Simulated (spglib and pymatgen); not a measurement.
```yaml
crystal:
  lattice:
    - [0.00000, 6.08155, 6.08155]
    - [6.08155, 0.00000, 6.08155]
    - [6.08155, 6.08155, 0.00000]
  atoms:
    - { symbol: Er, position: [0.00000, 0.00000, 0.00000] }
    - { symbol: Er, position: [0.75000, 0.75000, 0.75000] }
    - { symbol: Er, position: [0.25000, 0.25000, 0.25000] }
    - { symbol: P, position: [0.73688, 0.26312, 0.26312] }
    - { symbol: P, position: [0.26312, 0.73688, 0.73688] }
    - { symbol: P, position: [0.26312, 0.73688, 0.26312] }
    - { symbol: P, position: [0.73688, 0.26312, 0.73688] }
    - { symbol: P, position: [0.26312, 0.26312, 0.73688] }
    - { symbol: P, position: [0.73688, 0.73688, 0.26312] }
    - { symbol: Pd, position: [0.34520, 0.00000, 0.00000] }
    - { symbol: Pd, position: [0.65480, 0.00000, 0.00000] }
    - { symbol: Pd, position: [0.34520, 0.00000, 0.65480] }
    - { symbol: Pd, position: [0.65480, 0.00000, 0.34520] }
    - { symbol: Pd, position: [0.00000, 0.34520, 0.65480] }
    - { symbol: Pd, position: [0.00000, 0.65480, 0.34520] }
    - { symbol: Pd, position: [0.00000, 0.34520, 0.00000] }
    - { symbol: Pd, position: [0.00000, 0.65480, 0.00000] }
    - { symbol: Pd, position: [0.65480, 0.34520, 0.00000] }
    - { symbol: Pd, position: [0.34520, 0.65480, 0.00000] }
    - { symbol: Pd, position: [0.00000, 0.00000, 0.34520] }
    - { symbol: Pd, position: [0.00000, 0.00000, 0.65480] }
    - { symbol: Pd, position: [0.61604, 0.61604, 0.15188] }
    - { symbol: Pd, position: [0.38396, 0.38396, 0.84812] }
    - { symbol: Pd, position: [0.38396, 0.84812, 0.38396] }
    - { symbol: Pd, position: [0.61604, 0.15188, 0.61604] }
    - { symbol: Pd, position: [0.61604, 0.61604, 0.61604] }
    - { symbol: Pd, position: [0.38396, 0.38396, 0.38396] }
    - { symbol: Pd, position: [0.84812, 0.38396, 0.38396] }
    - { symbol: Pd, position: [0.15188, 0.61604, 0.61604] }
```

### Question
Give it as an XYZ file.

### Answer

```xyz
29
Lattice="0.0000 6.0816 6.0816 6.0816 0.0000 6.0816 6.0816 6.0816 0.0000" Properties=species:S:1:pos:R:3 pbc="T T T"
Er     0.0000     0.0000     0.0000
Er     9.1223     9.1223     9.1223
Er     3.0408     3.0408     3.0408
P      3.2004     6.0816     6.0816
P      8.9627     6.0816     6.0816
P      6.0816     3.2004     6.0816
P      6.0816     8.9627     6.0816
P      6.0816     6.0816     3.2004
P      6.0816     6.0816     8.9627
Pd     0.0000     2.0994     2.0994
Pd     0.0000     3.9822     3.9822
Pd     3.9822     6.0816     2.0994
Pd     2.0994     6.0816     3.9822
Pd     6.0816     3.9822     2.0994
Pd     6.0816     2.0994     3.9822
Pd     2.0994     0.0000     2.0994
Pd     3.9822     0.0000     3.9822
Pd     2.0994     3.9822     6.0816
Pd     3.9822     2.0994     6.0816
Pd     2.0994     2.0994     0.0000
Pd     3.9822     3.9822     0.0000
Pd     4.6701     4.6701     7.4930
Pd     7.4930     7.4930     4.6701
Pd     7.4930     4.6701     7.4930
Pd     4.6701     7.4930     4.6701
Pd     7.4930     7.4930     7.4930
Pd     4.6701     4.6701     4.6701
Pd     4.6701     7.4930     7.4930
Pd     7.4930     4.6701     4.6701
```

Coordinates from mp-570798 of the Materials Project (computed, not measured). Worked out with spglib and pymatgen to 0.01 Å.
